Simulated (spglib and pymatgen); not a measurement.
Space group Pm-3n (No. 223); a = 4.763 Å, b = 4.763 Å, c = 4.763 Å, α = 90.00°, β = 90.00°, γ = 90.00°

| atom | site | symmetry | x | y | z |
|---|---|---|---|---|---|
| V | 6c | -4m.2 | 0.0000 | 0.5000 | 0.2500 |
| Ir | 2a | m-3. | 0.0000 | 0.0000 | 0.0000 |

Question: List the spots of the zero-order Laue zone for the beam along [211].

Answer: one of each Friedel pair, out to 0.96 1/Å (kinematic intensities, thin crystal, no double diffraction; above 0.5 % of the strongest):

| hkl | g (1/Å) | d (Å) | I (%) |
|---|---|---|---|
| 0 1 -1 | 0.297 | 3.368 | 38 |
| 1 0 -2 | 0.469 | 2.130 | 100 |
| 1 -2 0 | 0.469 | 2.130 | 100 |
| 0 2 -2 | 0.594 | 1.684 | 20 |
| 2 -2 -2 | 0.727 | 1.375 | 6.2 |
| 2 -1 -3 | 0.786 | 1.273 | 85 |
| 2 -3 -1 | 0.786 | 1.273 | 85 |
| 0 3 -3 | 0.891 | 1.123 | 9.8 |
| 2 0 -4 | 0.939 | 1.065 | 56 |
| 2 -4 0 | 0.939 | 1.065 | 56 |
| 1 2 -4 | 0.962 | 1.039 | 19 |
| 1 -4 2 | 0.962 | 1.039 | 19 |

The structure is the DFT-relaxed one (GGA, GGA+U or r2SCAN) of Materials Project entry mp-2006. (spglib and pymatgen; tolerance 0.01 Å.)
